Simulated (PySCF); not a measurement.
Gas-phase reaction: 2 GaH2Cl + 2 HCl = Ga2H6 + 4 Cl

Computed with PySCF and rigid-rotor harmonic-oscillator thermochemistry at 1 bar. † marks an energy on the PBE0/def2-TZVP geometry and frequencies; other levels use their own. CCSD(T) freezes the core. 6-31G* has spherical d functions here. Open shells (unrestricted): Cl (multiplicity 2); the rest are closed-shell singlets. Spin-orbit splitting is ignored; it lowers the true energy and changes the entropy of Cl. Ga: all electrons, no relativistic terms. GaH2Cl, Ga2H6: computed as isolated molecules; such fragments, hydroxides, amides, oligomers or adducts are transient or little studied in the gas. CCSD(T) isn't extrapolated to the basis-set limit.

HF/6-31G* gives ΔH°(298 K) = 678 kJ.

Q: What do CCSD(T)/def2-SVP†, PBE/def2-SVP, ωB97X-V/def2-TZVP† give?

A: CCSD(T)/def2-SVP†: 891 kJ; PBE/def2-SVP: 989 kJ; ωB97X-V/def2-TZVP†: 978 kJ. For scale, ΔH°(298 K) is 678 kJ at this level, 991 kJ at ωB97M-V/def2-TZVP†, and runs from 678 to 1108 kJ over the 19 levels computed († marks an energy on the PBE0/def2-TZVP geometry).
